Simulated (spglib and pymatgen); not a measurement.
Space group C222 (No. 21); a = 5.3720 Å, b = 9.3256 Å, c = 5.6402 Å, α = β = γ = 90.00°

```tsv
atom	site	symmetry	x	y	z
Li	2a	222	0.0000	0.0000	0.0000
Fe	2b	222	0.0000	0.5000	0.0000
Si	4k	..2	0.2500	0.2500	0.3366
O	8l	1	0.2611	0.1061	0.1710
O	4h	.2.	0.5000	0.2590	0.5000
```

### Question
List the spots of the zero-order Laue zone for the beam along [101].

### Answer
one of each Friedel pair, out to 0.79 1/Å (kinematic intensities, thin crystal, no double diffraction; above 0.5 % of the strongest):

| hkl | g (1/Å) | d (Å) | I (%) |
|---|---|---|---|
| 020 | 0.214 | 4.663 | 10 |
| 1 1 -1 | 0.279 | 3.590 | 100 |
| 1 -1 -1 | 0.279 | 3.590 | 100 |
| 1 3 -1 | 0.412 | 2.428 | 4.4 |
| 1 -3 -1 | 0.412 | 2.428 | 4.4 |
| 040 | 0.429 | 2.331 | 39 |
| 2 0 -2 | 0.514 | 1.945 | 92 |
| 1 5 -1 | 0.595 | 1.682 | 9.2 |
| 1 -5 -1 | 0.595 | 1.682 | 9.2 |
| 060 | 0.643 | 1.554 | 18 |
| 2 4 -2 | 0.670 | 1.494 | 13 |
| 2 -4 -2 | 0.670 | 1.494 | 13 |
| 3 1 -3 | 0.779 | 1.284 | 4.4 |
| 3 -1 -3 | 0.779 | 1.284 | 4.4 |
| 1 7 -1 | 0.793 | 1.260 | 18 |
| 1 -7 -1 | 0.793 | 1.260 | 18 |

Coordinates from mp-752617 of the Materials Project (computed, not measured). Analysis: spglib and pymatgen, 0.01 Å.
